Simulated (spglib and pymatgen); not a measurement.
Simulated powder pattern, Fe Kα, λ = 1.93735 Å (kinematic, ideal powder, no thermal factors, no anomalous dispersion; the 14 strongest lines at most, above 1 %, up to 2θ = 90°):

| 2θ (°) | I/Imax (%) |
|---|---|
| 25.17 | 22 |
| 26.71 | 16 |
| 28.37 | 100 |
| 28.85 | 46 |
| 29.74 | 18 |
| 30.86 | 12 |
| 33.96 | 11 |
| 37.39 | 28 |
| 38.47 | 13 |
| 41.89 | 16 |
| 44.20 | 12 |
| 58.17 | 14 |
| 62.79 | 16 |
| 68.36 | 12 |

Q: To which candidate does the pattern belong?
A. YPtF7, P2₁/c (No. 14), a = 8.7819 Å, b = 5.4197 Å, c = 11.8800 Å, α = γ = 90.00°, β = 117.70°
B. PrPtF7, P2₁/c (No. 14), a = 9.1674 Å, b = 5.5525 Å, c = 12.2922 Å, α = γ = 90.00°, β = 118.52°
C. K2YF5, Pnma (No. 62), a = 10.7012 Å, b = 7.2393 Å, c = 6.5457 Å, α = β = γ = 90.00°
D. GdPtF7, P2₁/c (No. 14), a = 8.9234 Å, b = 5.4930 Å, c = 12.0017 Å, α = γ = 90.00°, β = 117.98°

A: A, YPtF7, P2₁/c (No. 14), a = 8.7819 Å, b = 5.4197 Å, c = 11.8800 Å, α = γ = 90.00°, β = 117.70°

Other candidates: K2YF5, DFT-relaxed, Materials Project mp-17077; GdPtF7, DFT-relaxed, Materials Project mp-17500; PrPtF7, DFT-relaxed, Materials Project mp-17446.

Coordinates from mp-1207656 of the Materials Project (computed, not measured). By spglib and pymatgen, symprec 0.01 Å.
